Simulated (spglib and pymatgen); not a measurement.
**NaTl₃F₆ in Fm-3m**

Space group Fm-3m (No. 225); a = b = c = 8.749 Å, α = β = γ = 90.00°

```
atom  site  symmetry       x       y       z
----  ----  --------  ------  ------  ------
Na      4a      m-3m  0.0000  0.0000  0.0000
Tl      8c      -43m  0.2500  0.2500  0.2500
Tl      4b      m-3m  0.5000  0.5000  0.5000
F      24e      4m.m  0.0000  0.0000  0.2527
```

### Question
Expand the sites to the full conventional cell.

### Answer
40 atoms, in fractional coordinates:

```
atom       x       y       z
----  ------  ------  ------
Na    0.0000  0.0000  0.0000
Na    0.0000  0.5000  0.5000
Na    0.5000  0.0000  0.5000
Na    0.5000  0.5000  0.0000
Tl    0.2500  0.2500  0.2500
Tl    0.2500  0.2500  0.7500
Tl    0.2500  0.7500  0.2500
Tl    0.2500  0.7500  0.7500
Tl    0.7500  0.2500  0.2500
Tl    0.7500  0.2500  0.7500
Tl    0.7500  0.7500  0.2500
Tl    0.7500  0.7500  0.7500
Tl    0.0000  0.0000  0.5000
Tl    0.0000  0.5000  0.0000
Tl    0.5000  0.0000  0.0000
Tl    0.5000  0.5000  0.5000
F     0.0000  0.0000  0.2527
F     0.0000  0.0000  0.7473
F     0.0000  0.2473  0.5000
F     0.0000  0.2527  0.0000
F     0.0000  0.5000  0.2473
F     0.0000  0.5000  0.7527
F     0.0000  0.7473  0.0000
F     0.0000  0.7527  0.5000
F     0.2473  0.0000  0.5000
F     0.2473  0.5000  0.0000
F     0.2527  0.0000  0.0000
F     0.2527  0.5000  0.5000
F     0.5000  0.0000  0.2473
F     0.5000  0.0000  0.7527
F     0.5000  0.2473  0.0000
F     0.5000  0.2527  0.5000
F     0.5000  0.5000  0.2527
F     0.5000  0.5000  0.7473
F     0.5000  0.7473  0.5000
F     0.5000  0.7527  0.0000
F     0.7473  0.0000  0.0000
F     0.7473  0.5000  0.5000
F     0.7527  0.0000  0.5000
F     0.7527  0.5000  0.0000
```

Coordinates from mp-1206562 of the Materials Project (computed, not measured). By spglib and pymatgen, symprec 0.01 Å.
